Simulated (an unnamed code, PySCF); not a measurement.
Al(F)2(NMe2) (C2H6AlF2N), SMILES C[N]([Al]([F])[F])C. Atoms are numbered in the order given.

```xyz
12

Al     0.0000     0.0000    -0.7950
F      0.0000    -1.4299    -1.6333
F      0.0000     1.4299    -1.6333
N      0.0000     0.0000     0.9653
C      0.0000    -1.2170     1.7566
C      0.0000     1.2170     1.7566
H     -0.8912    -1.2792     2.4123
H      0.8912    -1.2792     2.4123
H      0.0000    -2.1048     1.1058
H      0.8912     1.2792     2.4123
H     -0.8912     1.2792     2.4123
H      0.0000     2.1048     1.1058
```

Geometry: B3LYP-D3(BJ)/def2-SVP. The structure was generated by enumeration; whether it is a known compound was not checked. The values are those of a single conformer.

Two levels are set side by side: PBE-D3(BJ)/def2-SVP (unnamed code) and B3LYP-D3(BJ)/def2-SVP (unnamed code). Each level has its own optimised geometry; the coordinates shown are those of the second. Frequencies come from the Hessian of PySCF at each geometry. Differences are taken from unrounded values.

```csv
quantity,B3LYP-D3(BJ),PBE-D3(BJ),PBE-D3(BJ) minus B3LYP-D3(BJ)
mean bond length (Å),1.328,1.336,0.008
bond Al1–F2 (Å),1.658,1.670,0.012
bond Al1–F3 (Å),1.658,1.670,0.012
bond Al1–N4 (Å),1.760,1.773,0.012
bond N4–C5 (Å),1.452,1.452,0.001
bond N4–C6 (Å),1.452,1.452,0.001
bond C5–H7 (Å),1.108,1.117,0.009
bond C5–H8 (Å),1.108,1.117,0.009
bond C5–H9 (Å),1.101,1.109,0.008
bond C6–H10 (Å),1.108,1.117,0.009
bond C6–H11 (Å),1.108,1.117,0.009
bond C6–H12 (Å),1.101,1.109,0.008
highest harmonic wavenumber (cm⁻¹),3107,3050,-57
mean harmonic wavenumber (cm⁻¹),1279,1244,-35
zero-point energy (kcal/mol),54.85,53.35,-1.50
```

Exact exchange shortens and stiffens bonds; PBE has none. Differences between two approximate levels are no errors against the true value.
